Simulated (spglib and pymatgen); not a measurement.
Ba₃Ge₄: one structure

This cell was written in a non-standard basis with a shifted origin.

```yaml
crystal:
  lattice:
    - [8.67808, 0.00000, 12.25554]
    - [0.00000, 8.67808, -12.25554]
    - [0.00000, 8.67808, 0.00000]
  atoms:
    - { symbol: Ba, position: [0.30481, 0.56980, 0.71127] }
    - { symbol: Ba, position: [0.30481, 0.15021, 0.63086] }
    - { symbol: Ba, position: [0.80481, 0.06980, 0.71127] }
    - { symbol: Ba, position: [0.80481, 0.56980, 0.21127] }
    - { symbol: Ba, position: [0.80481, 0.48939, 0.79168] }
    - { symbol: Ba, position: [0.80481, 0.15021, 0.13086] }
    - { symbol: Ba, position: [0.30481, 0.06980, 0.21127] }
    - { symbol: Ba, position: [0.64248, 0.65747, 0.78593] }
    - { symbol: Ba, position: [0.14248, 0.65747, 0.96127] }
    - { symbol: Ba, position: [0.96714, 0.98213, 0.13661] }
    - { symbol: Ba, position: [0.46714, 0.98213, 0.96127] }
    - { symbol: Ba, position: [0.30481, 0.48939, 0.29168] }
    - { symbol: Ge, position: [0.50081, 0.01580, 0.35388] }
    - { symbol: Ge, position: [0.00081, 0.01580, 0.67666] }
    - { symbol: Ge, position: [0.21620, 0.23119, 0.24588] }
    - { symbol: Ge, position: [0.89342, 0.40841, 0.56866] }
    - { symbol: Ge, position: [0.60881, 0.62380, 0.24588] }
    - { symbol: Ge, position: [0.50223, 0.86896, 0.71469] }
    - { symbol: Ge, position: [0.50223, 0.16548, 0.41817] }
    - { symbol: Ge, position: [0.10881, 0.62380, 0.56866] }
    - { symbol: Ge, position: [0.10739, 0.47412, 0.50437] }
    - { symbol: Ge, position: [0.00223, 0.16548, 0.31301] }
    - { symbol: Ge, position: [0.71620, 0.23119, 0.35388] }
    - { symbol: Ge, position: [0.39342, 0.40841, 0.67666] }
    - { symbol: Ge, position: [0.10739, 0.77064, 0.20785] }
    - { symbol: Ge, position: [0.60739, 0.77064, 0.31301] }
    - { symbol: Ge, position: [0.00223, 0.86896, 0.60953] }
    - { symbol: Ge, position: [0.60739, 0.47412, 0.60953] }
```

### Question
Find the space group, the conventional cell and the occupied Wyckoff positions.

### Answer
Tetragonal, point group 4/mmm, Pearson symbol tP28; the primitive cell holds 28 atoms. Sites, in one of the equivalent choices of origin:

Space group P4₂/mnm (No. 136); a = b = 8.6781 Å, c = 12.2555 Å, α = β = γ = 90.00°

| atom | site | symmetry | x | y | z |
|---|---|---|---|---|---|
| Ba | 4d | -4.. | 0.0000 | 0.5000 | 0.2500 |
| Ba | 4e | 2.mm | 0.0000 | 0.0000 | 0.3304 |
| Ba | 4g | m.2m | 0.3377 | 0.3377 | 0.5000 |
| Ge | 8j | ..m | 0.1974 | 0.1974 | 0.1483 |
| Ge | 8i | m.. | 0.1960 | 0.4114 | 0.0000 |

Structure: Materials Project mp-21596, relaxed with DFT. By spglib and pymatgen, symprec 0.01 Å.
